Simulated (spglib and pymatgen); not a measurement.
Space group P2₁/c (No. 14); a = 8.1442 Å, b = 7.4750 Å, c = 15.6041 Å, α = 90.00°, β = 121.13°, γ = 90.00°

```
atom  site  symmetry       x       y       z
----  ----  --------  ------  ------  ------
Na      4e         1  0.5595  0.4953  0.2429
Na      4e         1  0.2523  0.0328  0.4171
Na      4e         1  0.9112  0.0179  0.0866
Na      4e         1  0.1577  0.6621  0.0812
Na      4e         1  0.1656  0.3494  0.2415
Si      4e         1  0.5144  0.1414  0.0854
As      4e         1  0.2388  0.2618  0.0802
As      4e         1  0.1920  0.7346  0.2747
As      4e         1  0.5221  0.3161  0.4336
```

Task: List the spots of the zero-order Laue zone for the beam along [101].

Result: one of each Friedel pair, out to 0.46 1/Å (kinematic intensities, thin crystal, no double diffraction; above 0.5 % of the strongest):

```csv
hkl,g (1/Å),d (Å),I (%)
1 1 -1,0.182,5.507,16
1 -1 -1,0.182,5.507,16
2 0 -2,0.246,4.072,13
020,0.268,3.737,80
2 1 -2,0.280,3.576,47
2 -1 -2,0.280,3.576,47
1 2 -1,0.294,3.397,0.9
1 -2 -1,0.294,3.397,0.9
2 2 -2,0.363,2.754,27
2 -2 -2,0.363,2.754,27
3 1 -3,0.392,2.552,20
3 -1 -3,0.392,2.552,20
1 3 -1,0.420,2.383,100
1 -3 -1,0.420,2.383,100
3 2 -3,0.455,2.196,1.4
3 -2 -3,0.455,2.196,1.4
```

Structure: Materials Project mp-18139, relaxed with DFT. Worked out with spglib and pymatgen to 0.01 Å.
